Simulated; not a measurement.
## Worked example: self-consistent single point of TaGe (P1, 2 atoms in the cell) in the unnamed code

Computed with LDA (PW92), default PAW files made with PBE (plane waves; the unnamed code).

This input was run:

Input for the unnamed code:
```yaml
crystal:
  lattice:
    - [0.00000000, 2.83696800, 2.83696800]
    - [2.83696800, 0.00000000, 2.83696800]
    - [2.83696800, 2.83696800, 0.00000000]
  atoms:
    - { symbol: Ge, position_ang: [0.00570514, 0.01710975, 0.02287164] }
    - { symbol: Ta, position_ang: [2.83126286, 2.81985825, 2.81409636] }
basis:
  ecutwfc: 420.0 eV
kpoints:
  mp_grid: { grid: [5, 5, 5] }
hamiltonian:
  xc: lda
  pseudopotentials: { kind: paw }
scf:
  occupations: { method: cold, width: 0.2 eV }
output:
  forces: true
  eigenvalues: true
  stress: true
```

The program printed (abridged):

```
WARN dft: RAYON_NUM_THREADS=1 ignored (pool sized by the plan → 1); use --threads N
Pseudopotentials: kind: paw
Pseudopotential: Ge, paw, valence charge 14
Pseudopotential: Ta, paw, valence charge 13
Crystal: 2 atoms, lattice volume = 45.666 Å³
Basis set: ecut = 420 eV, 893 PW (Γ)
Bands: 18, of which v1, the nominal top of the filled ones, is band 14 counted from 1 (13 counted from 0)
Symmetry: 1 space group operations
Space group: P1 (ITA 1), of the structure as read, at distance tolerance 3.6e-5 Å
k-points: 63 of 125 (time reversal used)
PAW frozen core: Ge, regenerated for the run's functional, and the local potential with it
PAW frozen core: Ta, regenerated for the run's functional, and the local potential with it
Initial density: superposition of atomic densities (neutral atoms: chi_scale 0, normalization atom), corrected by the library's trained network
Initial wavefunctions: pseudopotential atomic-orbital guess
Eigensolver: davidson
Functional: x = slater, c = lda
SCF iter   1: F=—  HF=-13897.055827 eV  |F-HF|=—  |Δ(HF+E_count)|=         —  Δρ=4.02e-3  dr2=6.98e-3  ethr=1.77e-3  ⟨swp⟩=5.1  Hψ=5414  notcnv=0
all-band conjugate gradients solve this SCF's bands
preconditioner: auto → none
SCF iter   2: F=—  HF=-13897.053826 eV  |F-HF|=—  |Δ(HF+E_count)|=   2.00e-3  S|Δr|=    0.00e0  Δρ=1.57e-3  dr2=8.56e-4  ethr=2.59e-5  ⟨swp⟩=1.5  Hψ=1895  notcnv=0
SCF iter   3: F=—  HF=-13897.053670 eV  |F-HF|=—  |Δ(HF+E_count)|=   1.56e-4  S|Δr|=    0.00e0  Δρ=2.27e-4  dr2=9.86e-6  ethr=3.17e-6  ⟨swp⟩=2.0  Hψ=1390  notcnv=0
SCF iter   4: F=—  HF=-13897.053675 eV  |F-HF|=—  |Δ(HF+E_count)|=   5.14e-6  S|Δr|=    0.00e0  Δρ=8.02e-5  dr2=1.22e-6  ethr=3.65e-8  ⟨swp⟩=2.0  Hψ=1735  notcnv=0
SCF iter   5: F=-13897.053675 eV  HF=-13897.053675 eV  |F-HF|=3.99e-8  |Δ(HF+E_count)|=   5.76e-7  S|Δr|=    0.00e0  Δρ=1.29e-5  dr2=4.22e-8  ethr=3.70e-10  ⟨swp⟩=3.3  Hψ=4821  notcnv=0
SCF 1 converged in 5 iterations: F = -13897.053675 eV  dr2 = 4.22e-8
SCF converged after 5 iterations
Stability not checked (fill_not_monotonic)
Free energy (F): -13897.053675 eV
Harris-Foulkes:  -13897.053675 eV  (|F-HF|=3.99e-8)
Internal energy: -13897.050364 eV  (E = F + TS)
E sigma→0 (E₀):  -13897.052572 eV
Entropy (-TS):   -0.003312 eV (-1.656 meV/atom)
Fermi energy:    11.264943 eV
--- Per-component energies (eV) ---
  E_band       = -321.081682
  E_kinetic    = 468.991625
  E_local      = -3077.062200  (includes V_loc(G=0)·N_el)
  E_nonlocal   = 439.640281
  E_hartree    = 1272.340217
  E_xc         = -287.651512
  E_vxc        = -263.616099  (∫ρ·V_xc dr)
  E_paw        = -10089.026519  (= ΣΔE_a)
  E_vpaw       = -433.726243  (= ΣTr[D̂ρ^β])
  E_aug_tail   = 0.000462  (compensation charges beyond the density's cutoff)
  E_ewald      = -2626.449948
  E_core_change = 2.167229  (= ΣΔE_core)
  E_smearing   = -0.003312  (= −TS)
  E_closure    = 0.000000  (closes the sum)
  Σ components = -13897.053675   (vs F -13897.053675, Δ=0.00e0)
--- Forces (eV/Å), atoms counted from 1 ---
  atom   1  Ge    -0.03345122    -0.10123808    -0.13643619
  atom   2  Ta     0.03345496     0.10124804     0.13644918
  max |Σ_I F_I| component: 1.30e-5 eV/Å
--- Stress (GPa, compression-positive) ---
      -26.582811      -0.000100      -0.000168
       -0.000100     -26.472061      -0.000600
       -0.000168      -0.000600     -26.373225
  P = ⅓ Tr σ = -26.4760 GPa (-264.760 kbar)
  The stress holds the Pulay correction. Without it, at fixed plane waves, as pw.x and ABINIT print it: P = -26.5012 GPa
--- Band table (eV; the first three rows and the last of 63) ---
  k-point 0: bands = ["-57.8121", "-24.1747", "-24.1738", "-24.1733", "-12.8635", "-12.8634", "-12.8329", "-12.8327", "-12.8324", "0.8412", "10.6673", "10.6718", "10.6822", "11.1751", "11.1931", "13.1506", "13.1581", "13.1648"]
  k-point 1: bands = ["-57.8117", "-24.1882", "-24.1773", "-24.1762", "-12.8600", "-12.8598", "-12.8316", "-12.8311", "-12.8309", "1.4013", "9.1661", "9.8969", "9.9149", "11.1917", "11.1931", "12.1179", "14.9836", "14.9935"]
  k-point 2: bands = ["-57.8112", "-24.2117", "-24.1814", "-24.1804", "-12.8542", "-12.8540", "-12.8299", "-12.8284", "-12.8281", "2.8050", "6.5199", "8.9381", "8.9441", "12.0577", "12.0584", "12.3740", "15.7486", "17.3073"]
  k-point 62: bands = ["-57.8110", "-24.2108", "-24.1910", "-24.1828", "-12.8574", "-12.8534", "-12.8296", "-12.8283", "-12.8268", "3.1825", "6.5484", "8.6200", "9.0239", "11.9699", "12.1459", "12.4586", "14.6794", "16.3187"]
```

The run converged in 5 iterations.

The starting cell was generated: these elements placed on a structure prototype, without a prior relaxation; it need not be a known phase or ordering of this composition. Its atoms were displaced at random. Spin-orbit coupling is off. Spin polarisation is off. With a pressure of about -26 GPa the cell is away from its equilibrium volume at this level. The unnamed code's pressure includes its estimate of the finite-basis (Pulay) stress.
